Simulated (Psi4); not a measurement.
C2H8AlAsO (SMILES C[O][Al]([CH3])[AsH2]), singlet, geometry from GFN2-xTB (such geometries of metal compounds can be far from the true shape); PBE/STO-3G run with Psi4.

Here is a job for Psi4.
```
memory 2 GB

molecule mol {
0 1
  Al   -0.481316   -0.290716    0.558423
  As    0.895498    1.313929   -0.608212
  H     2.016990    0.332462   -0.337771
  H     1.168172    1.948616    0.735143
  C    -1.279449   -0.064488    2.382465
  H    -2.339699   -0.338905    2.391844
  H    -1.210010    0.961507    2.756156
  H    -0.796314   -0.704552    3.129062
  O    -0.701496   -1.721356   -0.254459
  C    -0.959911   -2.958507   -0.848915
  H    -1.430486   -2.812526   -1.824360
  H    -0.025837   -3.509296   -0.985671
  H    -1.629019   -3.548851   -0.218545
}

set basis sto-3g
set reference rks

energy('pbe')
print_variables()
```

What the program printed (banner, timings and long lists left out):

```
   => Loading Basis Set <=

    Name: STO-3G
    Role: ORBITAL
    Keyword: BASIS

         ---------------------------------------------------------
                                   SCF
               by Justin Turney, Rob Parrish, Andy Simmonett
                          and Daniel G. A. Smith
                              RKS Reference
         ---------------------------------------------------------

  ==> Geometry <==

    Molecular point group: c1
    Full point group: C1

    Geometry (in Angstrom), charge = 0, multiplicity = 1:

       Center              X                  Y                   Z               Mass
    ------------   -----------------  -----------------  -----------------  -----------------
         AL          -0.559559017432    -0.417797563042     0.628298092471    26.981538530000
         AS           0.817254982568     1.186847436958    -0.538336907529    74.921594570000
         H            1.938746982568     0.205380436958    -0.267895907529     1.007825032230
         H            1.089928982568     1.821534436958     0.805018092471     1.007825032230
         C           -1.357692017432    -0.191569563042     2.452340092471    12.000000000000
         H           -2.417942017432    -0.465986563042     2.461719092471     1.007825032230
         H           -1.288253017432     0.834425436958     2.826031092471     1.007825032230
         H           -0.874557017432    -0.831633563042     3.198937092471     1.007825032230
         O           -0.779739017432    -1.848437563042    -0.184583907529    15.994914619570
         C           -1.038154017432    -3.085588563042    -0.779039907529    12.000000000000
         H           -1.508729017432    -2.939607563042    -1.754484907529     1.007825032230
         H           -0.104080017432    -3.636377563042    -0.915795907529     1.007825032230
         H           -1.707262017432    -3.675932563042    -0.148669907529     1.007825032230

  Running in c1 symmetry.

  Rotational constants: A =      0.10198  B =      0.03978  C =      0.02916 [cm^-1]
  Rotational constants: A =   3057.32953  B =   1192.71379  C =    874.09598 [MHz]
  Nuclear repulsion =  385.888789196674736

  Charge       = 0
  Multiplicity = 1
  Electrons    = 74
  Nalpha       = 37
  Nbeta        = 37

  ==> Algorithm <==

  SCF Algorithm Type is DF.
  DIIS enabled.
  MOM disabled.
  Fractional occupation disabled.
  Guess Type is SAD.
  Energy threshold   = 1.00e-06
  Density threshold  = 1.00e-06
  Integral threshold = 1.00e-12

  ==> Primary Basis <==

  Basis Set: STO-3G
    Blend: STO-3G
    Number of shells: 30
    Number of basis functions: 50
    Number of Cartesian functions: 51
    Spherical Harmonics?: true
    Max angular momentum: 2

  ==> DFT Potential <==

   => LibXC <=

    Version 7.1.2
    S. Lehtola, C. Steigemann, M. J. T. Oliveira, and M. A. L. Marques,  SoftwareX 7, 1–5 (2018) (10.1016/j.softx.2017.11.002)

   => Composite Functional: PBE <=

    PBE GGA Exchange-Correlation Functional

    J.P. Perdew et. al., Phys. Rev. Lett., 77(18), 3865-3868, 1996

    Deriv               =              1
    GGA                 =           TRUE
    Meta                =          FALSE

    Exchange Hybrid     =          FALSE
    MP2 Hybrid          =          FALSE

   => Exchange Functionals <=

    1.0000     XC_GGA_X_PBE

   => Correlation Functionals <=

    1.0000     XC_GGA_C_PBE

   => LibXC Density Thresholds  <==

    XC_GGA_C_PBE:  1.00E-12
    XC_GGA_X_PBE:  1.00E-15

   => Molecular Quadrature <=

    Radial Scheme          =       TREUTLER
    Pruning Scheme         =           NONE
    Nuclear Scheme         =       TREUTLER

    Blocking Scheme        =         OCTREE
    BS radius alpha        =              1
    Pruning alpha          =              1
    Radial Points          =             75
    Spherical Points       =            302
    Total Points           =         276257
    Total Blocks           =           2109
    Max Points             =            256
    Max Functions          =             46
    Weights Tolerance      =       1.00E-15

   => Loading Basis Set <=

    Name: (STO-3G AUX)
    Role: JKFIT
    Keyword: DF_BASIS_SCF

  ==> Integral Setup <==

  SCF_SUBTYPE=INCORE selected. In-core MEM_DF algorithm will be used.
  Using in-core AOs.

  ==> MemDFJK: Density-Fitted J/K Matrices <==

    J tasked:                   Yes
    K tasked:                    No
    wK tasked:                   No
    Algorithm:                 Core
    Schwarz Cutoff:           1E-12
    Mask sparsity (%):       5.5200
    Fitting Condition:        1E-10

   => Auxiliary Basis Set <=

  Basis Set: (STO-3G AUX)
    Blend: DEF2-UNIVERSAL-JKFIT
    Number of shells: 221
    Number of basis functions: 765
    Number of Cartesian functions: 957
    Spherical Harmonics?: true
    Max angular momentum: 5

  Minimum eigenvalue in the overlap matrix is 2.3009110995E-01.
  Reciprocal condition number of the overlap matrix is 1.0212762185E-01.
    Using symmetric orthogonalization.

  ==> Pre-Iterations <==

  SCF Guess: Superposition of Atomic Densities via on-the-fly atomic UHF (no occupation information).

   -------------------------
    Irrep   Nso     Nmo
   -------------------------
     A         50      50
   -------------------------
    Total      50      50
   -------------------------

  ==> Iterations <==

                           Total Energy        Delta E     RMS |[F,P]|

   @DF-RKS iter SAD: -2599.73742057828895   -2.59974e+03   0.00000e+00
   @DF-RKS iter   1: -2603.22719635301655   -3.48978e+00   1.37416e-02 ADIIS/DIIS
   @DF-RKS iter   2: -2602.56282411733628    6.64372e-01   2.36134e-02 ADIIS/DIIS
   @DF-RKS iter   3: -2603.61011794335445   -1.04729e+00   4.88941e-03 ADIIS/DIIS
   @DF-RKS iter   4: -2603.64867486188996   -3.85569e-02   2.47354e-03 ADIIS/DIIS
   @DF-RKS iter   5: -2603.65877915255487   -1.01043e-02   3.97081e-04 ADIIS/DIIS
   @DF-RKS iter   6: -2603.65916355962963   -3.84407e-04   1.17908e-04 ADIIS/DIIS
   @DF-RKS iter   7: -2603.65918582351105   -2.22639e-05   3.71296e-05 DIIS
   @DF-RKS iter   8: -2603.65918830626424   -2.48275e-06   7.25730e-06 DIIS
   @DF-RKS iter   9: -2603.65918839666710   -9.04029e-08   2.38398e-06 DIIS
   @DF-RKS iter  10: -2603.65918840718041   -1.05133e-08   2.11327e-07 DIIS
  Energy and wave function converged.

  ==> Post-Iterations <==

   Electrons on quadrature grid:
      Ntotal   =   73.9999949861 ; deviation = -5.014e-06

    Orbital Energies [Eh]
    ---------------------

    Doubly Occupied:

       1A   -419.064852     2A    -54.768733     3A    -51.126822
       4A    -46.758916     5A    -46.757856     6A    -46.756596
       7A    -18.414226     8A     -9.764181     9A     -9.632415
      10A     -5.924177    11A     -4.105293    12A     -4.101322
      13A     -4.097084    14A     -3.751666    15A     -2.299685
      16A     -2.296602    17A     -2.293537    18A     -0.804526
      19A     -0.561825    20A     -0.550426    21A     -0.476319
      22A     -0.400829    23A     -0.384094    24A     -0.378015
      25A     -0.377045    26A     -0.373306    27A     -0.347369
      28A     -0.346927    29A     -0.343786    30A     -0.286464
      31A     -0.285947    32A     -0.240313    33A     -0.209279
      34A     -0.173804    35A     -0.117983    36A     -0.090883
      37A     -0.060620

    Virtual:

      38A      0.141852    39A      0.147545    40A      0.203313
      41A      0.267146    42A      0.325789    43A      0.385349
      44A      0.407907    45A      0.412489    46A      0.427885
      47A      0.435030    48A      0.455732    49A      0.476412
      50A      0.524649

    Final Occupation by Irrep:
              A
    DOCC [    37 ]
    NA   [    37 ]
    NB   [    37 ]

  @DF-RKS Final Energy: -2603.65918840718041

   => Energetics <=

    Nuclear Repulsion Energy =            385.8887891966747361
    One-Electron Energy =               -4414.1874760390928714
    Two-Electron Energy =                1549.0091204109492082
    DFT Exchange-Correlation Energy =    -124.3696219757113255
    Empirical Dispersion Energy =           0.0000000000000000
    VV10 Nonlocal Energy =                  0.0000000000000000
    Total Energy =                      -2603.6591884071804088

Computation Completed

Properties will be evaluated at   0.000000,   0.000000,   0.000000 [a0]

Properties computed using the SCF density matrix

 Multipole Moments:

 ------------------------------------------------------------------------------------
     Multipole            Electronic (a.u.)      Nuclear  (a.u.)        Total (a.u.)
 ------------------------------------------------------------------------------------

 L = 1.  Multiply by 2.5417464519 to convert [e a0] to [Debye]
 Dipole X            :         10.7488107          -10.9414921           -0.1926815
 Dipole Y            :         17.1936859          -17.7710783           -0.5773924
 Dipole Z            :         -9.4715923            9.7712935            0.2997012
 Magnitude           :                                                    0.6784755

 ------------------------------------------------------------------------------------

  Variable Map:
  ----------------------------------------------------------------------------
  "CURRENT ENERGY"              =>   -2603.659188407180
  "CURRENT REFERENCE ENERGY"    =>   -2603.659188407180
  "DD SOLVATION ENERGY"         =>       0.000000000000
  "DFT FUNCTIONAL TOTAL ENERGY" =>   -2603.659188407180
  "DFT TOTAL ENERGY"            =>   -2603.659188407180
  "DFT VV10 ENERGY"             =>       0.000000000000
  "DFT XC ENERGY"               =>    -124.369621975711
  "GRID ELECTRONS ALPHA"        =>      36.999997493056
  "GRID ELECTRONS BETA"         =>      36.999997493056
  "GRID ELECTRONS TOTAL"        =>      73.999994986112
  "NUCLEAR REPULSION ENERGY"    =>     385.888789196675
  "ONE-ELECTRON ENERGY"         =>   -4414.187476039093
  "PCM POLARIZATION ENERGY"     =>       0.000000000000
  "PE ENERGY"                   =>       0.000000000000
  "SCF ITERATION ENERGY"        =>   -2603.659188407180
  "SCF ITERATIONS"              =>      10.000000000000
  "SCF TOTAL ENERGY"            =>   -2603.659188407180
  "TWO-ELECTRON ENERGY"         =>    1549.009120410949
  "XC GRID RADIAL POINTS"       =>      75.000000000000
  "XC GRID SPHERICAL POINTS"    =>     302.000000000000
  "XC GRID TOTAL POINTS"        =>  276257.000000000000

  Array Variable Map:
  ----------------------------------------------------------------------------
  "CURRENT DIPOLE"              =>      -0.192681455407 ... 0.299701168323 1 by 3
  "SCF DIPOLE"                  =>      -0.192681455407 ... 0.299701168323 1 by 3
  "SCF TOTAL ENERGIES"          =>   -2599.737420578289 ... -2603.659188407180 1 by 11
```
